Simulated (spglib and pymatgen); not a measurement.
Simulated powder pattern, Co Kα, λ = 1.79026 Å (kinematic, ideal powder, no thermal factors, no anomalous dispersion; the 14 strongest lines at most, above 1 %, up to 2θ = 90°):

| 2θ (°) | I/Imax (%) |
|---|---|
| 16.36 | 19 |
| 28.53 | 8.2 |
| 35.60 | 16 |
| 42.43 | 27 |
| 44.22 | 22 |
| 49.37 | 100 |
| 50.53 | 59 |
| 51.92 | 75 |
| 54.81 | 11 |
| 63.34 | 9.5 |
| 65.90 | 24 |
| 75.38 | 14 |
| 80.48 | 8.3 |
| 82.68 | 22 |

Q: Which structure gives this pattern?
(A) V2O5, Pnma (No. 62), a = 9.9843 Å, b = 3.5724 Å, c = 9.9715 Å, α = β = γ = 90.00°
(B) VO2, C2/m (No. 12), a = 9.1386 Å, b = 5.9254 Å, c = 4.6186 Å, α = γ = 90.00°, β = 91.02°
(C) V2O5, C2/c (No. 15), a = 12.0512 Å, b = 4.7243 Å, c = 5.3924 Å, α = γ = 90.00°, β = 103.65°
(D) V5Ge3, P6₃/mcm (No. 193), a = b = 7.2652 Å, c = 4.9477 Å, α = β = 90.00°, γ = 120.00°

A: D, V5Ge3, P6₃/mcm (No. 193), a = b = 7.2652 Å, c = 4.9477 Å, α = β = 90.00°, γ = 120.00°

Other candidates: VO2, DFT-relaxed, Materials Project mp-1100908; V2O5, DFT-relaxed, Materials Project mp-542844; V2O5, DFT-relaxed, Materials Project mp-25288.

The structure is the DFT-relaxed one (GGA, GGA+U or r2SCAN) of Materials Project entry mp-20916. Analysis: spglib and pymatgen, 0.01 Å.
